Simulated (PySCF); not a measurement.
Gas-phase reaction: ZnBr2 + Cl2 → ZnCl2 + Br2

Computed with PySCF and rigid-rotor harmonic-oscillator thermochemistry at 1 bar. † marks an energy on the PBE0/def2-TZVP geometry and frequencies; other levels use their own. All species are closed-shell singlets. Br, Zn: all electrons, no relativistic terms.

PBE/def2-TZVP† gives ΔH°(298 K) = -46 kJ.

Problem. What do PBE0/def2-SVP†, BLYP/def2-TZVP†, PBE0/def2-TZVP give?

Solution. PBE0/def2-SVP†: -50 kJ; BLYP/def2-TZVP†: -50 kJ; PBE0/def2-TZVP: -44 kJ. For scale, ΔH°(298 K) is -46 kJ at this level, -45 kJ at ωB97M-V/def2-TZVP†, and runs from -55 to -35 kJ over the 19 levels computed.
